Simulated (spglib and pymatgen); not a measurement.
# LaVO₄ in I4₁/amd

Space group I4₁/amd, origin choice 1 (No. 141); a = 7.462 Å, b = 7.462 Å, c = 6.552 Å, α = 90.00°, β = 90.00°, γ = 90.00°

```tsv
atom	site	symmetry	x	y	z
La	4a	-4m2	0.0000	0.0000	0.0000
V	4b	-4m2	0.0000	0.0000	0.5000
O	16h	.m.	0.3223	0.0000	0.0827
```

The cell is strained by +3 % along [001]; perpendicular directions and fractional coordinates are kept.

### Question
Which space group has the crystal after this change?

### Answer
Tetragonal, point group 4/mmm (order 16, from 16), Pearson symbol tI24. Geometry alone; nothing is said of energy. Sites in one of the equivalent settings:

Space group I4₁/amd, origin choice 1 (No. 141); a = b = 7.4619 Å, c = 6.7484 Å, α = β = γ = 90.00°

| atom | site | symmetry | x | y | z |
|---|---|---|---|---|---|
| La | 4a | -4m2 | 0.0000 | 0.0000 | 0.0000 |
| V | 4b | -4m2 | 0.0000 | 0.0000 | 0.5000 |
| O | 16h | .m. | 0.3223 | 0.0000 | 0.0827 |

The structure is the DFT-relaxed one (GGA, GGA+U or r2SCAN) of Materials Project entry mp-19162. Worked out with spglib and pymatgen to 0.01 Å.
